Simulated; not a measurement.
System: interstitial N in tetragonal SrTiO3 (charge state -1). Computed with PBE, PAW (plane waves to 420 eV).

Settings of the input:

Input for a build of the program from before 0.2:
```yaml
basis:
  ecutwfc: 420
  ecutrho_ratio: 4
  xc_grid: 2
kpoints:
  mp_grid: { grid: [1, 1, 1], shift: [0.25, 0.25, 0.25] }
hamiltonian:
  xc: pbe
  dispersion: none
  pseudopotentials: { kind: paw }
total_charge: -1
scf:
  occupations: { method: fermi_dirac, width: 0.01 }
  n_bands: 347
  lower_state_search: "off"
neb:
  images: 5
  f_tol: 0.05
  max_iterations: 50
  parallel_images: "off"
```

End of the output, shortened:

```
SCF 241 converged in 6 iterations: F = -124440.679750 eV  dr2 = 8.45e-8
SCF 242 converged in 9 iterations: F = -124440.572023 eV  dr2 = 1.67e-8
NEB iter  48: max|band force component| = 8.324e-2 eV/Å  barrier→ = 1.1288 eV  barrier← = 0.9940 eV  CI = image 3  Δτ_max = 0.0081 Å  (39 SCF iters)
SCF 243 converged in 9 iterations: F = -124440.795183 eV  dr2 = 9.96e-9
SCF 244 converged in 8 iterations: F = -124440.796694 eV  dr2 = 8.64e-8
SCF 245 converged in 8 iterations: F = -124439.688758 eV  dr2 = 3.62e-8
SCF 246 converged in 8 iterations: F = -124440.680535 eV  dr2 = 3.95e-8
SCF 247 converged in 9 iterations: F = -124440.575298 eV  dr2 = 2.20e-8
NEB iter  49: max|band force component| = 8.762e-2 eV/Å  barrier→ = 1.1270 eV  barrier← = 0.9922 eV  CI = image 3  Δτ_max = 0.0081 Å  (42 SCF iters)
SCF 248 converged in 9 iterations: F = -124440.795516 eV  dr2 = 1.56e-8
SCF 249 converged in 9 iterations: F = -124440.799996 eV  dr2 = 1.96e-8
SCF 250 converged in 8 iterations: F = -124439.690558 eV  dr2 = 3.11e-8
SCF 251 converged in 8 iterations: F = -124440.681384 eV  dr2 = 8.54e-8
SCF 252 converged in 9 iterations: F = -124440.579031 eV  dr2 = 2.05e-8
NEB iter  50: max|band force component| = 9.651e-2 eV/Å  barrier→ = 1.1252 eV  barrier← = 0.9904 eV  CI = image 3  Δτ_max = 0.0081 Å  (43 SCF iters)
Free energy (F): -124440.579031 eV
Harris-Foulkes:  -124440.579031 eV  (|F-HF|=1.86e-9)
Internal energy: -124440.579031 eV  (E = F + TS)
E sigma→0 (E₀):  -124440.579031 eV
Fermi energy:    11.311997 eV
  max |Σ_I F_I| component: 1.67e-4 eV/Å
  band table: 347 bands, the self-consistency loop's own, not solved further and not probed for missing levels
```

The run ended here. Did the program accept it as a result?

No. It said: NEB band did not converge after 50 iterations: max|band force component| = 9.65e-2 eV/Å (threshold 5.0e-2); raise `neb.max_iterations` in a new run, which can start from the last band evaluated (`neb.initial_path`, with `crystal.atoms` and `neb.final_atoms` set to its first and last images), add images, or start from endpoints closer to local minima.
